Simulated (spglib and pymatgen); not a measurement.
Ge$_{3}$Rh$_{5}$ in Pbam

Space group Pbam (No. 55); a = 5.487 Å, b = 10.492 Å, c = 3.949 Å, α = β = γ = 90.00°

| atom | site | symmetry | x | y | z |
|---|---|---|---|---|---|
| Ge | 4h | ..m | 0.0921 | 0.1556 | 0.5000 |
| Ge | 2c | ..2/m | 0.0000 | 0.5000 | 0.0000 |
| Rh | 4g | ..m | 0.3400 | 0.2146 | 0.0000 |
| Rh | 4h | ..m | 0.1645 | 0.3917 | 0.5000 |
| Rh | 2a | ..2/m | 0.0000 | 0.0000 | 0.0000 |

In the conventional cell, repeated periodically, the Rh atom at (0.1645, 0.3917, 0.5000) of the first cell is removed; no atom relaxes.

Question: Give the symmetry of the changed crystal and its independent sites.

Answer: Monoclinic, point group m (order 2, from 8), Pearson symbol mP15. Geometry alone; nothing is said of energy. Sites in one of the equivalent settings:

Space group Pm (No. 6); a = 5.487 Å, b = 3.949 Å, c = 10.492 Å, α = 90.00°, β = 90.00°, γ = 90.00°

| atom | site | symmetry | x | y | z |
|---|---|---|---|---|---|
| Ge | 1b | m | 0.9079 | 0.5000 | 0.8443 |
| Ge | 1b | m | 0.0921 | 0.5000 | 0.1556 |
| Ge | 1b | m | 0.4079 | 0.5000 | 0.6556 |
| Ge | 1b | m | 0.5921 | 0.5000 | 0.3443 |
| Ge | 1a | m | 0.5000 | 0.0000 | 0.0000 |
| Ge | 1a | m | 0.0000 | 0.0000 | 0.5000 |
| Rh | 1a | m | 0.3400 | 0.0000 | 0.2146 |
| Rh | 1a | m | 0.6600 | 0.0000 | 0.7854 |
| Rh | 1a | m | 0.8400 | 0.0000 | 0.2854 |
| Rh | 1a | m | 0.1600 | 0.0000 | 0.7146 |
| Rh | 1b | m | 0.8355 | 0.5000 | 0.6083 |
| Rh | 1b | m | 0.3355 | 0.5000 | 0.8917 |
| Rh | 1b | m | 0.6645 | 0.5000 | 0.1083 |
| Rh | 1a | m | 0.0000 | 0.0000 | 0.0000 |
| Rh | 1a | m | 0.5000 | 0.0000 | 0.5000 |

Structure: Materials Project mp-624221, relaxed with DFT. Analysis: spglib and pymatgen, 0.01 Å.
